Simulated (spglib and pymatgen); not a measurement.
NaGdTiO4 in P4/nmm

Space group P4/nmm, origin choice 1 (No. 129); a = b = 3.742 Å, c = 12.912 Å, α = β = γ = 90.00°

```csv
atom,site,symmetry,x,y,z
Na,2c,4mm,0.0000,0.5000,0.4168
Gd,2c,4mm,0.0000,0.5000,0.1058
Ti,2c,4mm,0.5000,0.0000,0.2665
O,2c,4mm,0.5000,0.0000,0.0664
O,2c,4mm,0.5000,0.0000,0.4036
O,4f,2mm.,0.0000,0.0000,0.2283
```

In the conventional cell, repeated periodically, the Na atom at (0.0000, 0.5000, 0.4168) of the first cell is replaced by Sc; no atom relaxes.

What space group results, and how do the sites split?

Tetragonal, point group 4mm (order 8, from 16), Pearson symbol tP14. (No energy is implied.) Sites in one of the equivalent settings:

Space group P4mm (No. 99); a = b = 3.7419 Å, c = 12.9122 Å, α = β = γ = 90.00°

```tsv
atom	site	symmetry	x	y	z
Na	1b	4mm	0.5000	0.5000	0.5832
Sc	1a	4mm	0.0000	0.0000	0.4168
Gd	1a	4mm	0.0000	0.0000	0.1058
Gd	1b	4mm	0.5000	0.5000	0.8942
Ti	1b	4mm	0.5000	0.5000	0.2665
Ti	1a	4mm	0.0000	0.0000	0.7335
O	1a	4mm	0.0000	0.0000	0.9336
O	1b	4mm	0.5000	0.5000	0.0664
O	1a	4mm	0.0000	0.0000	0.5964
O	1b	4mm	0.5000	0.5000	0.4036
O	2c	2mm.	0.0000	0.5000	0.2283
O	2c	2mm.	0.0000	0.5000	0.7717
```

Structure: Materials Project mp-15275, relaxed with DFT. By spglib and pymatgen, symprec 0.01 Å.
